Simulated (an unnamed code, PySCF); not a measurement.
C2H7GaO, SMILES C[CH2][GaH][OH]. Atoms are numbered in the order given.

```xyz
11

Ga    -0.4458     0.6145     0.1792
H     -1.3486     1.8908     0.2588
C      0.3656    -0.2899    -1.3918
C      1.1962    -1.5321    -1.0514
H      0.9769     0.4605    -1.9244
H     -0.4549    -0.5415    -2.0874
H      0.5908    -2.3037    -0.5469
H      2.0377    -1.2907    -0.3806
H      1.6280    -2.0008    -1.9521
O     -0.1303    -0.0990     1.8029
H      0.4237    -0.8900     1.7967
```

Geometry optimised at B3LYP-D3(BJ)/def2-SVP. The structure was generated by enumeration; whether it is a known compound was not checked. Other conformers were not sampled.

Two levels are set side by side: PBE-D3(BJ)/def2-SVP (unnamed code) and B3LYP-D3(BJ)/def2-SVP (unnamed code). Each level has its own optimised geometry; the coordinates shown are those of the second. Frequencies come from the Hessian of PySCF at each geometry. Differences are taken from unrounded values.

| quantity | B3LYP-D3(BJ) | PBE-D3(BJ) | PBE-D3(BJ) minus B3LYP-D3(BJ) |
|---|---|---|---|
| mean bond length (Å) | 1.337 | 1.344 | 0.007 |
| bond Ga1–C3 (Å) | 1.986 | 1.988 | 0.002 |
| bond Ga1–O10 (Å) | 1.801 | 1.814 | 0.013 |
| bond C3–C4 (Å) | 1.533 | 1.533 | 0.000 |
| bond Ga1–H2 (Å) | 1.565 | 1.573 | 0.008 |
| bond C3–H5 (Å) | 1.105 | 1.112 | 0.008 |
| bond C3–H6 (Å) | 1.105 | 1.112 | 0.008 |
| bond C4–H7 (Å) | 1.103 | 1.110 | 0.007 |
| bond C4–H8 (Å) | 1.103 | 1.110 | 0.007 |
| bond C4–H9 (Å) | 1.103 | 1.111 | 0.008 |
| bond O10–H11 (Å) | 0.966 | 0.975 | 0.009 |
| highest harmonic wavenumber (cm⁻¹) | 3846 | 3728 | -119 |
| mean harmonic wavenumber (cm⁻¹) | 1373 | 1339 | -34 |
| zero-point energy (kcal/mol) | 52.99 | 51.68 | -1.31 |

GGA bonds tend to be longer and softer than those of functionals with exact exchange. Differences between two approximate levels are no errors against the true value.
